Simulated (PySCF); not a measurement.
Gas-phase reaction: 2 B3O3F3 → 6 BO + 3 F2

Computed with PySCF and rigid-rotor harmonic-oscillator thermochemistry at 1 bar. The comparison is the NASA 1993 polynomial table, which mixes measured and estimated data. After a fit of one offset per element over all species, the range-separated, M06-2X, PBE0/def2-QZVP and CCSD(T)/def2-TZVPP enthalpies, where run, lie to one side of the table for B3O3F3 (-22 kJ/mol), BO (+18 kJ/mol): a fault of the table's entry, another state or a shared error of the levels is possible; this was not checked at source. † marks an energy on the PBE0/def2-TZVP geometry and frequencies; other levels use their own. CCSD(T) freezes the core. Open shells (unrestricted): BO (multiplicity 2); the rest are closed-shell singlets. CCSD(T) isn't extrapolated to the basis-set limit. The harmonic model lacks anharmonicity and excited electronic states, which grow with temperature; levels with a mode under 35 cm⁻¹ are left out. The table's entry may be an old estimate for B3O3F3, BO (not checked at source).

```csv
level,"ΔH°(298 K), kJ",minus table,"ΔG°(1800 K), kJ"
table,4730.3,-,2711.7
CCSD(T)/def2-SVP†,4746.1,15.8,2729.8
HF/def2-TZVP†,4791.6,61.3,2775.3
PBE0/def2-QZVP†,4840.2,109.9,2823.9
PBE0/def2-TZVP,4844.1,113.8,2827.8
r2SCAN/def2-TZVP†,4779.3,49.0,2763.0
```
